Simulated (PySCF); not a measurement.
Gas-phase reaction: B3O3Cl3 + 3 Cl = 3 BCl2 + O3

Energies from PySCF, thermal terms from the rigid-rotor harmonic-oscillator model, ideal gas at 1 bar. Table values come from the NASA 1993 polynomials. After a fit of one offset per element over all species, the range-separated, M06-2X, PBE0/def2-QZVP and CCSD(T)/def2-TZVPP enthalpies, where run, lie to one side of the table for B3O3Cl3 (-33 kJ/mol), BCl2 (+48 kJ/mol), O3 (+19 kJ/mol): a fault of the table's entry, another state or a shared error of the levels is possible; this was not checked at source. † marks an energy on the PBE0/def2-TZVP geometry and frequencies; other levels use their own. Open shells (unrestricted): Cl (multiplicity 2, electronic degeneracy 6), BCl2 (multiplicity 2); the rest are closed-shell singlets. Spin-orbit splitting is ignored; it lowers the true energy and changes the entropy of Cl. For this reaction the table lies outside the span of B3LYP, M06-2X, MP2, r2SCAN, ωB97M-V, ωB97X-V in their largest bases here; which side is off was not settled. The harmonic model lacks anharmonicity and excited electronic states, which grow with temperature; levels with a mode under 35 cm⁻¹ are left out. Strong static correlation: O3. Soft modes under 120 cm⁻¹ make the harmonic entropy rough for B3O3Cl3. The table's entry may be an old estimate for B3O3Cl3, BCl2 (not checked at source).

```tsv
level	ΔH°(298 K), kJ	minus table	ΔG°(1200 K), kJ
table	1171.1	-	976.2
BLYP/def2-TZVP†	1189.5	18.4	1008.2
HF/def2-TZVP†	1632.7	461.6	1451.4
M06-2X/def2-TZVP†	1398.4	227.3	1217.1
PBE/def2-TZVP†	1137.6	-33.5	956.3
PBE0/def2-SVP†	1336.2	165.1	1154.9
PBE0/def2-TZVP	1277.7	106.6	1096.4
r2SCAN/def2-TZVP†	1230.2	59.1	1049.0
LDA/def2-TZVP†	1190.4	19.3	1009.1
ωB97M-V/def2-TZVP†	1369.4	198.3	1188.1
ωB97X-V/def2-TZVP†	1342.0	170.9	1160.7
```
